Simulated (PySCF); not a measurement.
Gas-phase reaction: 6 F + NH3 ⇌ 3 HF + NF3

Energies from PySCF (xtb for GFN2), thermal terms from the rigid-rotor harmonic-oscillator model, ideal gas at 1 bar. 'Table' is the NASA 1993 thermochemical table (part measured, part estimated). After a fit of one offset per element over all species, the range-separated, M06-2X, PBE0/def2-QZVP and CCSD(T)/def2-TZVPP enthalpies, where run, lie to one side of the table for NF3 (-20 kJ/mol): a fault of the table's entry, another state or a shared error of the levels is possible; this was not checked at source. † marks an energy on the PBE0/def2-TZVP geometry and frequencies; other levels use their own. 6-31G* has spherical d functions here. Open shells (unrestricted): F (multiplicity 2, electronic degeneracy 6); the rest are closed-shell singlets. GFN2 has no spin-polarisation term. Spin-orbit splitting is ignored; it lowers the true energy and changes the entropy of F. B3LYP is the form with VWN-RPA correlation. The harmonic model lacks anharmonicity and excited electronic states, which grow with temperature; levels with a mode under 35 cm⁻¹ are left out.

ΔH° and ΔS° at 298 K: table -1380 kJ, -363 J/K; B3LYP/6-31G* -1280 kJ, -373 J/K; B3LYP/def2-TZVP† -1333 kJ, -375 J/K; GFN2-xTB -1263 kJ, -371 J/K; HF/6-31G* -450 kJ, -378 J/K; HF/def2-TZVP† -520 kJ, -375 J/K.

With the heat capacities included, give log10 K at 600, 800, 1200, 1600, 1800 K for each.


| T (K) | table | B3LYP/6-31G* | B3LYP/def2-TZVP† | GFN2-xTB | HF/6-31G* | HF/def2-TZVP† |
|---|---|---|---|---|---|---|
| 600 | 100.9 | 91.8 | 96.3 | 90.5 | 19.3 | 25.6 |
| 800 | 70.7 | 63.9 | 67.2 | 62.9 | 9.3 | 14.1 |
| 1200 | 40.4 | 35.9 | 38.0 | 35.3 | -0.7 | 2.6 |
| 1600 | 25.2 | 21.8 | 23.3 | 21.4 | -5.7 | -3.2 |
| 1800 | 20.1 | 17.1 | 18.4 | 16.8 | -7.4 | -5.1 |
Ten kJ in ΔG° is worth 0.87 decades in K at 600 K and 0.29 at 1800 K. Holding ΔH° and ΔS° at their 298 K values would give 21.1 (table), 17.7 (B3LYP/6-31G*), 19.1 (B3LYP/def2-TZVP†) at 1800 K.
